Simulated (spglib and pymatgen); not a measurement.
Space group I4/mcm (No. 140); a = 7.6191 Å, b = 7.6191 Å, c = 13.3855 Å, α = 90.00°, β = 90.00°, γ = 90.00°

```
atom  site  symmetry       x       y       z
----  ----  --------  ------  ------  ------
Ho      4c     4/m..  0.0000  0.0000  0.0000
Ho     16l       ..m  0.1551  0.3449  0.1332
Ni      8h      m.2m  0.3681  0.1319  0.0000
Bi      4a       422  0.0000  0.0000  0.2500
```

Problem. Describe the stacking of atomic layers parallel to (110) and the surface mesh of an ideal cut.

Solution. Surface mesh 8.592 Å × 8.592 Å, angle 102.3°, area 72.11 Å². The stacking repeats (up to a lateral shift) every 5.388 Å. Layers (atoms within 0.1 Å grouped), per mesh:

```tsv
layer	height (Å)	atoms	gap to next (Å)
1	0.00	Ho4 Ni2	1.42
2	1.42	Ni	0.25
3	1.67	Ho2	1.02
4	2.69	Bi2 Ho2	1.02
5	3.72	Ho2	0.25
6	3.97	Ni	1.42
```

The structure is the DFT-relaxed one (GGA, GGA+U or r2SCAN) of Materials Project entry mp-1189131. Worked out with spglib and pymatgen to 0.01 Å.
